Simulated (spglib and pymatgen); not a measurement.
Space group P6₃/mmc (No. 194); a = b = 3.092 Å, c = 17.814 Å, α = β = 90.00°, γ = 120.00°

```csv
atom,site,symmetry,x,y,z
Ti,4f,3m.,0.3333,0.6667,0.1330
Ti,2a,-3m.,0.0000,0.0000,0.0000
Ge,2b,-6m2,0.0000,0.0000,0.2500
C,4f,3m.,0.6667,0.3333,0.0720
```

### Question
Decompose the zone-centre vibrations into irreducible representations and say which are IR or Raman active.

### Answer
Point group 6/mmm, 12 atoms in the primitive cell, 36 modes. Γ = 2A1g + 3B1g + 2E1g + 3E2g + 4A2u + 3B2u + 4E1u + 3E2u. Acoustic: A2u + E1u. IR active: 3A2u + 3E1u. Raman active: 2A1g + 2E1g + 3E2g. Silent: 3B1g + 3B2u + 3E2u. (Labels as in phonopy's character tables, standard setting.)

Coordinates from mp-1095505 of the Materials Project (computed, not measured). Worked out with spglib and pymatgen to 0.01 Å.
